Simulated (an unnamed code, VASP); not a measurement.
# SnTe2: VASP beside the unnamed code

Wanted: the spread between two codes on one cell, functional and k mesh. Of the first pair: The structure shown is the start of the unnamed-code relaxation below; VASP solves that cell, so the two are compared at the walk's first step.

Main program and level: unnamed code; plane waves, with VASP 6.6.1 beside it; PBEsol.

### Step 1. The structure

The cell holds 3 atoms: 1 Sn and 2 Te. Its edges and angles: a = 4.030 Å, b = 4.030 Å, c = 31.000 Å, α = 90.0°, β = 90.0°, γ = 120.0°. Vacuum lies along c. The height across the vacuum is the one that the program set for its solve, not the one typed.

### Step 2. The unnamed code: relaxation, PBEsol

The unnamed code runs on its default PAW (the set named soft_2) files.

The two programs are compared at the cell with which this relaxation starts, whose forces are those of its first step.

The input, input.yaml:

```yaml
crystal:
  lattice:
    - [4.03, 0.0, 0.0]
    - [-2.015, 3.49008, 0.0]
    - [0.0, 0.0, 20.0]
  atoms:
    - { symbol: Sn, position: [0.333333, 0.666667, 0.5] }
    - { symbol: Te, position: [0.666667, 0.333333, 0.59] }
    - { symbol: Te, position: [0.666667, 0.333333, 0.41] }
  periodic: [true, true, false]
kpoints:
  mp_grid: { grid: [6, 6, 1] }
hamiltonian:
  xc: pbesol
scf:
  occupations: { method: gaussian, width: 0.1 }
output:
  forces: true
  stress: true
  eigenvalues: true
relax:
  adjacent_minimum: "off"
  f_tol: 0.05
  max_steps: 80
  cell: { stress_2d_tol: 0.02 }
```

The run is started by

```bash
$ dft run input.yaml --threads 8 --pin off --max-ram 14336MiB --backend cpu --events-out ev --progress --plain --runs-dir out
```

Numbers of over 12 decimals in the logs are rounded to 6 here.

Output:

```text
Warning: crystal.periodic: the lattice vector that does not repeat stood 0.000° off the slab's normal, 20.000 Å along it as the deck builds it. The run solves the slab on a vector along the normal, 31.000 Å long, with every atom where it was (on the deck's vector they left 16.40 Å outside them, and the widest stretch free of ions among them is 1.80 Å). A fractional position that the run reports is one of the run's ce [...]
Warning: the atoms were moved onto the symmetric positions of the space group found under crystal.symmetry.tolerance 1.0e-5 (fractional; no operation is sought that the atoms, as they stand in a round, miss by more than twice it, and no atom is moved by as much as it), and the run uses the moved positions. Before a round's move an operation carried an atom to 5.37e-6 Å from where it should land, the largest such dist [...]
[...]
SCF iter   2: F=—  HF=-19752.482990 eV  |F-HF|=—  |Δ(HF+E_count)|=   3.96e-5  Δρ=1.86e-5  dr2=9.55e-7  ethr=5.44e-9  ⟨swp⟩=3.4  Hψ=446  notcnv=0
SCF iter   3: F=—  HF=-19752.482989 eV  |F-HF|=—  |Δ(HF+E_count)|=   6.60e-7  Δρ=4.51e-6  dr2=1.48e-7  ethr=2.08e-9  ⟨swp⟩=2.9  Hψ=401  notcnv=0
SCF iter   4: F=—  HF=-19752.482989 eV  |F-HF|=—  |Δ(HF+E_count)|=   3.01e-8  Δρ=1.36e-6  dr2=2.73e-8  ethr=3.22e-10  ⟨swp⟩=3.6  Hψ=437  notcnv=0
SCF iter   5: F=—  HF=-19752.482989 eV  |F-HF|=—  |Δ(HF+E_count)|=  2.98e-10  Δρ=2.66e-7  dr2=1.80e-10  ethr=5.94e-11  ⟨swp⟩=3.6  Hψ=398  notcnv=0
SCF iter   6: F=—  HF=-19752.482989 eV  |F-HF|=—  |Δ(HF+E_count)|=   1.04e-9  Δρ=7.00e-8  dr2=3.47e-11  ethr=1.00e-12  ⟨swp⟩=3.6  Hψ=454  notcnv=0
SCF iter   7: F=-19752.482989 eV  HF=-19752.482989 eV  |F-HF|=1.09e-11  |Δ(HF+E_count)|=  9.46e-11  Δρ=1.37e-8  dr2=9.04e-13  ethr=1.00e-12  ⟨swp⟩=12.3  Hψ=1353  notcnv=0
SCF 12 converged in 7 iterations: F = -19752.482989 eV  dr2 = 9.04e-13
relax step  12: F+E_penalty+E_count = -19752.48298921 eV  Δ(F+E_penalty+E_count) = +2.330e-3 eV  max|allowed force component| = 1.882e-4 eV/Å  Δτ_max = 0.0000 Å  P = -0.022 N/m  Ω = 359.858 Å³  fix = [c, alpha, beta]  reactions: c -0.000 N/m  stress off target by 2.21e-2 N/m on what of the cell is left free  SCF on the basis re-selected at this cell (its energy is not comparable with the rows above)  (7 SCF iters)
[...]
relax step  13: F+E_penalty+E_count = -19752.48300231 eV  Δ(F+E_penalty+E_count) = -1.311e-5 eV  max|allowed force component| = 6.954e-6 eV/Å  Δτ_max = 0.0002 Å  P = -0.002 N/m  Ω = 359.690 Å³  energy of the carried Pulay correction = +9.067e-6 eV  fix = [c, alpha, beta]  reactions: c -0.000 N/m  (4 SCF iters, dr2 threshold 6.57e-10 eV, accepted)
[...]
relax step  14: F+E_penalty+E_count = -19752.48299323 eV  Δ(F+E_penalty+E_count) = +9.087e-6 eV  max|allowed force component| = 1.091e-5 eV/Å  Δτ_max = 0.0000 Å  P = -0.002 N/m  Ω = 359.690 Å³  fix = [c, alpha, beta]  reactions: c -0.000 N/m  stress off target by 1.57e-3 N/m on what of the cell is left free  SCF on the basis re-selected at this cell (its energy is not comparable with the rows above)  (5 SCF iters)
basis re-selected at this cell: Δ(F+E_penalty+E_count) = +9.087e-6 eV, ΔP = +0.000 N/m vs the last step (what re-selecting the basis moved, of the pressure what is left beyond the Pulay correction that the steps carried, after the strain that the cell walked since its last selection, with what the two solves' SCF thresholds leave and, on support functions, any second-order correction that the steps lacked; it is no m [...]
SCF converged after 5 iterations
Free energy (F): -19752.482993 eV
Harris-Foulkes:  -19752.482993 eV  (|F-HF|=5.09e-11)
Internal energy: -19752.478699 eV  (E = F + TS)
E sigma→0 (E₀):  -19752.480846 eV
Entropy (-TS):   -0.004295 eV (-1.432 meV/atom)
Fermi energy:    -4.797272 eV
--- Per-component energies (eV) ---
  E_band       = -1246.176732
  E_kinetic    = 548.210850
  E_local      = -95019.495074  (includes V_loc(G=0)·N_el)
  E_nonlocal   = -646.651162
  E_hartree    = 47644.625915
  E_xc         = -626.286481
  E_vxc        = -305.355909  (∫ρ·V_xc dr)
  E_paw        = -13232.646552  (= ΣΔE_a)
  E_vpaw       = -1112.136891  (= ΣTr[D̂ρ^β])
  E_aug_tail   = -0.000403  (compensation charges beyond the density's cutoff)
  E_ewald      = 41578.729739
  E_core_change = 1.034470  (= ΣΔE_core)
  E_smearing   = -0.004295  (= −TS)
  E_closure    = 0.000000  (closes the sum)
  Σ components = -19752.482993   (vs F -19752.482993, Δ=0.00e0)
--- Forces (eV/Å), atoms counted from 1 ---
  atom   1  Sn     0.00000000    -0.00000000     0.00000000
  atom   2  Te    -0.00000000     0.00000000     0.00001091
  atom   3  Te    -0.00000000     0.00000000    -0.00001091
  max |Σ_I F_I| component: 2.52e-16 eV/Å
--- 2D stress c σ (N/m, compression-positive) ---
       -0.001567      -0.000000      -0.000000
       -0.000000      -0.001567       0.000000
        0.000000       0.000000       0.000000
  P = ½ c Tr σ = -0.0016 N/m
--- Band table (eV; the first three rows and the last of 7) ---
  k-point 0: bands = ["-41.4691", "-41.4691", "-41.4691", "-41.4691", "-41.4455", "-41.4455", "-41.4454", "-41.4454", "-41.4431", "-41.4424", "-26.0850", "-26.0850", "-26.0658", "-26.0328", "-26.0328", "-17.5221", "-16.7304", "-12.3018", "-8.1526", "-4.4868", "-3.7773", "-3.7773", "-3.3612", "-3.3612", "-0.8832 (-0.8842°)", "-0.2266", "-0.1926", "-0.1926"]
  k-point 1: bands = ["-41.4692", "-41.4691", "-41.4661", "-41.4660", "-41.4466", "-41.4465", "-41.4458", "-41.4457", "-41.4415", "-41.4407", "-26.0890", "-26.0680", "-26.0547", "-26.0446", "-26.0351", "-17.1715", "-16.4143", "-12.0266", "-7.8370", "-6.2287", "-5.3803", "-4.4676", "-3.9590", "-3.8163", "-1.8397", "-0.3720 (-0.3734°)", "-0.0844", "0.1273"]
  k-point 2: bands = ["-41.4696", "-41.4695", "-41.4600", "-41.4599", "-41.4489", "-41.4487", "-41.4462", "-41.4462", "-41.4378", "-41.4371", "-26.0996", "-26.0678", "-26.0398", "-26.0337", "-26.0302", "-16.2339", "-15.6151", "-11.5796", "-8.5991", "-8.3184", "-6.6547", "-5.4113", "-5.1412", "-4.5309", "-2.8730", "-1.1336", "-0.5426", "-0.0857"]
  k-point 6: bands = ["-41.4625", "-41.4624", "-41.4620", "-41.4620", "-41.4486", "-41.4486", "-41.4486", "-41.4484", "-41.4359", "-41.4352", "-26.0700", "-26.0581", "-26.0569", "-26.0485", "-26.0227", "-15.1342", "-14.7929", "-11.5976", "-8.9668", "-8.7454", "-7.9957", "-7.7501", "-5.7310", "-5.6435", "-4.3486", "-1.3334", "-0.8629", "1.1441"]
  ° read free of the cell's end (the report's vacuum.weakly_bound_levels)
--- Relaxed structure (12 steps of the walk, 10 accepted, 2 SCFs on fresh bases) ---
  F+E_penalty+E_count = -19752.48299323 eV   max|allowed force component| = 1.091e-5 eV/Å   (the final SCF, on the basis selected at the relaxed cell)
  cell:  # Å, volume = 359.6897 Å³
    - [3.660310, 0, 0.0]
    - [-1.830155, 3.169921, 0.0]
    - [0.0, 0.0, 31.0]
  atoms:
    - { symbol: Sn, position: [0.333333, 0.666667, 0.322581] }
    - { symbol: Te, position: [0.666667, 0.333333, 0.393365] }
    - { symbol: Te, position: [0.666667, 0.333333, 0.251796] }
```

Wall time 17 s (8 threads of Arm Neoverse V2, shared host).

In the SCF lines HF is the Harris–Foulkes energy and dr2 the Hartree energy of the density residual, in eV; the loop may stop once dr2 is under the threshold and the program's other checks hold. Hψ counts applications of the Hamiltonian.

### Step 3. VASP: single point, PBEsol, start cell, pair 1

The same cell, functional, mesh and smearing now go to VASP, with its own data sets.

Lines of VASP's logs that name or quote its potential files are left out.

The input, INCAR:

```
SYSTEM = SnTe2
PREC = Accurate
ENCUT = 400
EDIFF = 1E-06
NELM = 120
ISMEAR = 0
SIGMA = 0.1
LREAL = .FALSE.
ALGO = Normal
GGA = PS
NBANDS = 19
LORBIT = 11
LWAVE = .FALSE.
LCHARG = .FALSE.
ISIF = 2
LDIPOL = .TRUE.
IDIPOL = 3
DIPOL = 0.5 0.5 0.323
LVHAR = .TRUE.
LASPH = .TRUE.
GGA_COMPAT = .FALSE.
NELMDL = -8
KPAR = 2
```

The input, POSCAR:

```
SnTe2
1.0
    4.0299990000      0.0000000000      0.0000000000
   -2.0149990000      3.4900810000      0.0000000000
    0.0000000000      0.0000000000     31.0000000000
Sn Te
1 2
Direct
    0.3333332984      0.6666667622      0.3225806452
    0.6666666317      0.3333334289      0.3806451613
    0.6666666317      0.3333334289      0.2645161290
```

The input, KPOINTS:

```
Automatic mesh
0
Gamma
6 6 1
0 0 0
```

The projector-augmented-wave data sets are Sn_d and Te (PBE family, release 64).

The run is started by

```bash
$ mpirun -np 2 vasp_std
```

Output:

```text
[banner, memory and clock lines left out]
running    2 mpi-ranks, on    1 nodes
 distrk:  each k-point on    1 cores,    2 groups
 distr:  one band on    1 cores,    1 groups

 POSCAR found type information on POSCAR SnTe
 POSCAR found :  2 types and       3 ions
|                                                                             |
|               ----> ADVICE to this user running VASP <----                  |
|                                                                             |
|     You enforced a specific xc type in the INCAR file but a different       |
|     [... a line on the potential file left out ...]
|     I HOPE YOU KNOW WHAT YOU ARE DOING!                                     |
|                                                                             |

 LDA part: xc-table for (Slater+PW92), standard interpolation
 POSCAR, INCAR and KPOINTS ok, starting setup
 FFT: planning ... GRIDC
 FFT: planning ... GRID_SOFT
 FFT: planning ... GRID
 WAVECAR not read
 entering main loop
       N       E                     dE             d eps       ncg     rms          rms(c)
DAV:   1     0.146952372754E+03    0.14695E+03   -0.90971E+03   322   0.819E+02
DAV:   2     0.238303947972E+01   -0.14457E+03   -0.14264E+03   372   0.202E+02
DAV:   3    -0.103435478104E+02   -0.12727E+02   -0.12633E+02   345   0.707E+01
DAV:   4    -0.107724324730E+02   -0.42888E+00   -0.42854E+00   409   0.150E+01
DAV:   5    -0.107785799112E+02   -0.61474E-02   -0.61473E-02   397   0.165E+00
DAV:   6    -0.107787745076E+02   -0.19460E-03   -0.19460E-03   400   0.204E-01
DAV:   7    -0.107787819623E+02   -0.74547E-05   -0.74545E-05   400   0.379E-02
DAV:   8    -0.107787823010E+02   -0.33871E-06   -0.33883E-06   379   0.630E-03    0.716E+00
DAV:   9    -0.106529039201E+02    0.12588E+00   -0.21807E-01   325   0.493E+00    0.457E+00
DAV:  10    -0.106305008640E+02    0.22403E-01   -0.13914E-01   294   0.241E+00    0.852E-01
DAV:  11    -0.106277858626E+02    0.27150E-02   -0.14847E-02   289   0.107E+00    0.355E-01
DAV:  12    -0.106277763953E+02    0.94673E-05   -0.75692E-04   334   0.175E-01    0.190E-01
DAV:  13    -0.106277474069E+02    0.28988E-04   -0.30351E-04   300   0.117E-01    0.564E-02
DAV:  14    -0.106277736270E+02   -0.26220E-04   -0.86606E-05   328   0.571E-02    0.139E-02
DAV:  15    -0.106277871828E+02   -0.13556E-04   -0.10999E-05   280   0.179E-02    0.135E-02
DAV:  16    -0.106277969557E+02   -0.97729E-05   -0.11049E-06   239   0.507E-03    0.742E-03
DAV:  17    -0.106278200384E+02   -0.23083E-04   -0.19054E-06   219   0.459E-03    0.352E-03
DAV:  18    -0.106278277328E+02   -0.76944E-05   -0.27954E-07   239   0.258E-03    0.354E-03
DAV:  19    -0.106278410963E+02   -0.13363E-04   -0.10596E-06   219   0.256E-03    0.173E-03
DAV:  20    -0.106278417855E+02   -0.68917E-06   -0.22264E-08   219   0.111E-03
   1 F= -.10627842E+02 E0= -.10617862E+02  d E =-.199594E-01
```

OUTCAR, selected parts (step 3):

```text
ion  position               nearest neighbor table
   1  0.333  0.667  0.323-   2 2.94   3 2.94   2 2.94   3 2.94   2 2.94   3 2.94
   2  0.667  0.333  0.381-   1 2.94   1 2.94   1 2.94   3 3.60
   3  0.667  0.333  0.265-   1 2.94   1 2.94   1 2.94   2 3.60

  LATTYP: Found a hexagonal cell.
 ALAT       =     4.0299990000
 C/A-ratio  =     7.6923096011

 Subroutine GETGRP returns: Found 12 space group operations
 (whereof  6 operations were pure point group operations)

The static configuration has the point symmetry C_3v.
 The point group associated with its full space group is D_3h.

 Found      7 irreducible k-points:

   k-points           NKPTS =      7   k-points in BZ     NKDIM =      7   number of bands    NBANDS=     19

   dimension x,y,z NGX =    28 NGY =   28 NGZ =  210
   dimension x,y,z NGXF=    56 NGYF=   56 NGZF=  420

   ENCUT  =  400.0 eV  29.40 Ry    5.42 a.u.   6.57  6.57 50.55*2*pi/ulx,y,z

   NELECT =      26.0000    total number of electrons

 k-points in reciprocal lattice and weights: Automatic mesh
   0.00000000  0.00000000  0.00000000       0.028
   0.16666667  0.00000000  0.00000000       0.167
   0.33333333  0.00000000  0.00000000       0.167
   0.50000000  0.00000000  0.00000000       0.083
   0.16666667  0.16666667  0.00000000       0.167
   0.33333333  0.16666667  0.00000000       0.333
   0.33333333  0.33333333  0.00000000       0.056

 dipolmoment           0.000000      0.000000     -0.000002 electrons x Angstroem

 average (electrostatic) potential at core
       1-109.8136       2 -96.6868       3 -96.6868

 E-fermi :  -2.7682

 k-point     1 :       0.0000    0.0000    0.0000
  band No.  band energies     occupation
    ...
      7     -13.9588      2.00000
      8      -8.9339      2.00000
      9      -4.4861      2.00000
     10      -3.6270      2.00000
     11      -3.6270      2.00000
     12      -2.5423      0.00140
     13      -2.4796      0.00004
     14      -2.4796      0.00004
     15       0.1353      0.00000
     16       0.1353      0.00000
    ...

 k-point     2 :       0.1667    0.0000    0.0000
  band No.  band energies     occupation
    ...
      9      -5.4653      2.00000
     10      -4.5621      2.00000
     11      -4.1642      2.00000
     12      -3.6801      2.00000
     13      -2.7395      0.68482
     14      -1.8170      0.00000
     15      -0.0693      0.00000
     16       0.7762      0.00000
     17       1.3737      0.00000
     18       2.0081      0.00000
    ...

 k-point     3 :       0.3333    0.0000    0.0000
  band No.  band energies     occupation
    ...
     10      -6.1335      2.00000
     11      -4.9115      2.00000
     12      -3.4412      2.00000
     13      -3.1779      2.00000
     14      -2.7755      1.08288
     15      -0.4635      0.00000
     16       0.7235      0.00000
     17       1.3073      0.00000
     18       2.5763      0.00000
     19       3.1054      0.00000

  Total       -0.1843645     -0.1843644      3.6635176     -0.0000000     -0.0000000      0.0000000
  in kB       -0.6774632     -0.6774630     13.4619112     -0.0000001     -0.0000000      0.0000000
  external PRESSURE =       4.0356617 kB  Pullay stress =       0.0000000 kB

  energy-cutoff  :      400.00
  volume of cell :      436.02
      direct lattice vectors                 reciprocal lattice vectors
     4.029999000  0.000000000  0.000000000     0.248139019  0.143263115  0.000000000
    -2.014999000  3.490081000  0.000000000     0.000000000  0.286526301  0.000000000
     0.000000000  0.000000000 31.000000000     0.000000000  0.000000000  0.032258065

 POSITION                                       TOTAL-FORCE (eV/Angst)
 -----------------------------------------------------------------------------------
      0.00000      2.32672     10.00000         0.000000     -0.000000     -0.000000
      2.01500      1.16336     11.80000        -0.000000      0.000000      1.023547
      2.01500      1.16336      8.20000        -0.000000      0.000000     -1.023547
 -----------------------------------------------------------------------------------
    total drift:                                0.000362     -0.000368     -0.000017

  FREE ENERGIE OF THE ION-ELECTRON SYSTEM (eV)
  ---------------------------------------------------
  free  energy   TOTEN  =       -10.6278417855 eV

  energy  without entropy=      -10.6078824126  energy(sigma->0) =      -10.61786210

 vacuum level on the upper side and lower side of the slab         2.469         2.469

 total charge
# of ion       s       p       d       tot
------------------------------------------
    1        1.152   0.996  10.045  12.193
    2        1.403   1.934   0.028   3.365
    3        1.403   1.934   0.028   3.365
--------------------------------------------------
tot          3.957   4.863  10.101  18.922

[... 3 further parts left out ...]
```

The run ends at a pressure of 0.40 GPa, with forces up to 1.0 eV/Å.

### Step 4. Side by side

Known differences besides the potentials themselves: the unnamed code cuts the interaction across the vacuum, VASP repeats the sheet with a dipole correction (LDIPOL); the data sets hold 46 valence electrons in the unnamed code (on its default PAW (the set named soft_2) files) and 26 in VASP; the unnamed code makes its cores anew for this functional, VASP keeps those of its PBE data sets; the unnamed code takes its cutoff from its data sets, VASP runs at 400 eV. Total energies have different zeros and are not compared.

Forces (eV/Å; atoms numbered as in POSCAR):

```tsv
atom	unnamed code x, y, z	VASP x, y, z
Sn1	0.000, 0.000, 0.000	0.000, 0.000, 0.000
Te2	0.000, 0.000, 0.999	0.000, 0.000, 1.024
Te3	0.000, 0.000, -0.999	0.000, 0.000, -1.024
```

The forces differ by 11 meV/Å r.m.s., which is 2.4 % of the r.m.s. force of 0.482 eV/Å (both taken over all components). Where the cell holds vacuum, a pressure given here is an average over it and none of the material.

### Step 5. The unnamed code: relaxation, PBEsol

This run makes the geometry at which the two programs are then compared.

The structure compared here is the end of the unnamed-code relaxation.

This is the run of step 2 again, met here at its other cell.

### Step 6. VASP: single point, PBEsol, relaxed cell, pair 2

The same cell, functional, mesh and smearing now go to VASP, with its own data sets.

INCAR is that of step 3.

The input, POSCAR:

```
SnTe2
1.0
    3.6603095167      0.0000000000      0.0000000000
   -1.8301547584      3.1699210272      0.0000000000
    0.0000000000      0.0000000000     31.0000000000
Sn Te
1 2
Direct
    0.3333333333      0.6666666667      0.3225806452
    0.6666666666      0.3333333334      0.3933648451
    0.6666666666      0.3333333334      0.2517964452
```

KPOINTS is that of step 3.

The run is started by

```bash
$ mpirun -np 2 vasp_std
```

Output:

```text
[banner, memory and clock lines left out]
running    2 mpi-ranks, on    1 nodes
[...]
[... a notice as in an earlier step ...]

 LDA part: xc-table for (Slater+PW92), standard interpolation
 POSCAR, INCAR and KPOINTS ok, starting setup
[...]
entering main loop
       N       E                     dE             d eps       ncg     rms          rms(c)
DAV:   1     0.147890321483E+03    0.14789E+03   -0.94672E+03   322   0.852E+02
DAV:   2     0.179383504261E+01   -0.14610E+03   -0.14248E+03   375   0.204E+02
DAV:   3    -0.105378656456E+02   -0.12332E+02   -0.12232E+02   310   0.731E+01
DAV:   4    -0.110409542492E+02   -0.50309E+00   -0.50233E+00   422   0.164E+01
[...]
DAV:  22    -0.109833551393E+02   -0.38871E-05   -0.84969E-08   242   0.819E-04    0.233E-04
DAV:  23    -0.109833579720E+02   -0.28327E-05   -0.79505E-08   228   0.706E-04    0.108E-04
DAV:  24    -0.109833584763E+02   -0.50430E-06   -0.40624E-09   215   0.305E-04
   1 F= -.10983358E+02 E0= -.10981211E+02  d E =-.429436E-02
```

Hardware: 2 MPI ranks of AMD EPYC 7R43 (Zen 3), shared host.

Parts of OUTCAR (step 6):

```text
  Total        0.0021425      0.0021425      0.0414318     -0.0000000      0.0000000      0.0000000
  in kB        0.0095434      0.0095434      0.1845512     -0.0000000      0.0000000      0.0000000
  external PRESSURE =       0.0678793 kB  Pullay stress =       0.0000000 kB

 POSITION                                       TOTAL-FORCE (eV/Angst)
 -----------------------------------------------------------------------------------
     -0.00000      2.11328     10.00000         0.000000     -0.000000      0.000000
      1.83015      1.05664     12.19431         0.000000      0.000000      0.014334
      1.83015      1.05664      7.80569        -0.000000      0.000000     -0.014334
 -----------------------------------------------------------------------------------
    total drift:                                0.000000     -0.000000      0.000040

  FREE ENERGIE OF THE ION-ELECTRON SYSTEM (eV)
  ---------------------------------------------------
  free  energy   TOTEN  =       -10.9833584763 eV

  energy  without entropy=      -10.9790641157  energy(sigma->0) =      -10.98121130

[... 1 part as in an earlier step ...]

[... 2 further parts left out ...]
[key lines of the parts left out:]
E-fermi :  -1.9305
```

The run ends at a pressure of 0.01 GPa, with forces up to 0.014 eV/Å.

[end of part 1 of 2]

[Lines on the potential files, build, host, timing and source positions are cut from VASP's logs without a mark.]

[Logs are printed without paths, hosts, clocks, repeated set-up lines and the standing remarks that a program may print on its own settings, such as how far it seeks lower states.]

[Hosts, paths, dates, database ids (printed as entryN), source tags and the programs' standing remarks are cut or masked in the printed files.]

[VASP runs that did not converge can be left out without a line of their own.]
